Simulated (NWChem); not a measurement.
|  | SMILES | formula | geometry optimised at |
|---|---|---|---|
| A | [NH2][Sn][OH] | SnNH3O, singlet | PBE0/def2-SVP |
| B | [SH][ZrH]([SH])[SH] | ZrH4S3 | PBE0/def2-SVP |
| C | [NH]=[Mo]([OH])(=[S])[Cl] | MoNH2SOCl | PBE0/def2-SVP |
| D | C[SiH2]CF | C2H7FSi | PBE-D3(BJ)/def2-SVP |

### Question
Rank by dipole moment, lowest first, as NWChem gives it at B3LYP/def2-SVP; def2 core potentials past Kr. Flexible species stand in one conformer each, which need not be the lowest.

### Answer
D (1.39 D), B (1.76 D), A (2.39 D), C (3.39 D)
